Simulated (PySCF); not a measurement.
Ligand exchange on a metal centre used in film growth or etching (Zr Cl-OH). Gas-phase values, no solvent. One relaxed conformer stands for each flexible species; it need not be the lowest.

The LUMO from two functionals at the same geometries (PBE-D3(BJ)/def2-SVP), both in PySCF: PBE-D3(BJ)/def2-TZVP and TPSSh-D3(BJ)/def2-TZVP. 

```json
[
 {"species": "0 of 4 Cl replaced by OH ([Zr(Cl)4])", "PBE-D3(BJ)/def2-TZVP (eV)": "-3.55"},
 {"species": "1 of 4 Cl replaced by OH ([Zr(Cl)3(OH)])", "PBE-D3(BJ)/def2-TZVP (eV)": "-2.86"},
 {"species": "2 of 4 Cl replaced by OH ([Zr(Cl)2(OH)2])", "PBE-D3(BJ)/def2-TZVP (eV)": "-2.17"},
 {"species": "3 of 4 Cl replaced by OH ([Zr(Cl)(OH)3])", "PBE-D3(BJ)/def2-TZVP (eV)": "-1.11"},
 {"species": "4 of 4 Cl replaced by OH ([Zr(OH)4])", "PBE-D3(BJ)/def2-TZVP (eV)": "-0.64"}
]
```

Question: What does TPSSh-D3(BJ)/def2-TZVP give for each?

Answer: 
- 0 of 4 Cl replaced by OH ([Zr(Cl)4]): -3.21
- 1 of 4 Cl replaced by OH ([Zr(Cl)3(OH)]): -2.49
- 2 of 4 Cl replaced by OH ([Zr(Cl)2(OH)2]): -1.76
- 3 of 4 Cl replaced by OH ([Zr(Cl)(OH)3]): -0.65
- 4 of 4 Cl replaced by OH ([Zr(OH)4]): -0.20
Over these rows, drawn at random from the members with no instability flagged (it was tested for open shells, ions and some series alone), PBE minus TPSSh-D3(BJ): mean -0.41 eV, from -0.46 eV to -0.34 eV.
